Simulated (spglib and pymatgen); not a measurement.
HoMgSn: one structure

```cif
data_Ho4Mg4Sn4
_chemical_formula_sum 'Ho4 Mg4 Sn4'
_space_group_name_H-M_alt 'I4/mmm'
_space_group_IT_number 139
_space_group_name_Hall '-I 4 2'
_cell_length_a 4.36738
_cell_length_b 4.36738
_cell_length_c 15.79074
_cell_angle_alpha 90.000
_cell_angle_beta 90.000
_cell_angle_gamma 90.000
loop_
_atom_site_label
_atom_site_type_symbol
_atom_site_symmetry_multiplicity
_atom_site_Wyckoff_symbol
_atom_site_fract_x
_atom_site_fract_y
_atom_site_fract_z
_atom_site_occupancy
Ho1 Ho 4 e 0.00000 0.00000 0.33313 1
Mg1 Mg 4 c 0.00000 0.50000 0.00000 1
Sn1 Sn 4 e 0.00000 0.00000 0.13648 1
```

Q: Which lines does a powder of this crystal give with Mo Kα radiation (λ = 0.71073 Å)?

A: Simulated powder pattern, Mo Kα, λ = 0.71073 Å (kinematic, ideal powder, no thermal factors, no anomalous dispersion; the 30 strongest lines at most, above 1 %, up to 2θ = 45°):

```
2θ (°)  d (Å)  I/Imax (%)       hkl
------  -----  ----------  --------
5.16    7.895          32     (002)
10.33   3.948          39     (004)
12.14   3.361          15     (103)
13.22   3.088         100     (110)
14.20   2.876          40     (112)
15.52   2.632          29     (006)
15.96   2.559          33     (105)
16.80   2.432          81     (114)
18.73   2.184          59     (200)
20.44   2.003          35     (116)
21.44   1.911          25     (204)
24.42   1.681          34     (206)
24.71   1.661          20     (215)
25.22   1.628          18     (109)
26.61   1.544          22     (220)
28.61   1.438          11     (224)
29.28   1.406          12  (1 1 10)
29.82   1.381          22     (310)
30.21   1.364          13  (1 0 11)
30.28   1.360         9.6     (312)
30.95   1.332          17     (226)
31.60   1.305          18     (219)
31.64   1.304          26     (314)
33.79   1.223          16     (316)
35.78   1.157          15  (2 1 11)
37.99   1.092         6.9     (400)
39.98   1.040         8.2  (3 1 10)
40.64   1.023         9.1  (1 0 15)
41.77   0.997         7.2     (329)
42.68   0.977         9.3     (420)
```

Structure: Materials Project mp-977388, relaxed with DFT. (spglib and pymatgen; tolerance 0.01 Å.)
